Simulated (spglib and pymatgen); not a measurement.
# CaSi2NiO6: one structure

Space group C2/c (No. 15); a = 9.8667 Å, b = 8.9933 Å, c = 5.2950 Å, α = γ = 90.00°, β = 106.10°

```csv
atom,site,symmetry,x,y,z
Ca,4e,2,0.0000,0.2970,0.2500
Si,8f,1,0.2870,0.0930,0.2274
Ni,4e,2,0.0000,0.0914,0.7500
O,8f,1,0.1491,0.4814,0.0070
O,8f,1,0.3614,0.2500,0.3205
O,8f,1,0.1158,0.0872,0.1422
```

**Question.** Which lines does a powder of this crystal give with Mo Kα radiation (λ = 0.71073 Å)?

**Answer.** Simulated powder pattern, Mo Kα, λ = 0.71073 Å (kinematic, ideal powder, no thermal factors, no anomalous dispersion; the 30 strongest lines at most, above 1 %, up to 2θ = 45°):

```tsv
2θ (°)	I/Imax (%)	hkl
6.24	33	(110)
8.60	14	(200)
13.51	100	(-2 2 1)
13.69	42	(310)
13.94	10.0	(-3 1 1)
15.80	41	(-1 3 1)
16.06	43	(002)
16.12	49	(221)
18.34	17	(112)
18.99	29	(-3 3 1)
19.20	16	(-4 2 1)
20.08	16	(-4 0 2)
20.27	12	(202)
21.86	7.8	(331)
23.20	19	(150)
24.99	20	(-5 3 1)
25.06	20	(-2 2 3)
26.28	8.7	(350)
26.54	8.1	(-6 0 2)
26.78	8.7	(402)
27.13	19	(-1 3 3)
27.43	7.2	(060)
28.68	23	(531)
28.95	13	(-3 5 2)
29.04	7.7	(152)
30.59	9.4	(-7 1 2)+(261)
30.78	9.2	(621)+(710)
31.95	9.3	(062)
32.84	10	(352)
38.35	7.9	(750)
```

Coordinates from mp-19220 of the Materials Project (computed, not measured). Worked out with spglib and pymatgen to 0.01 Å.
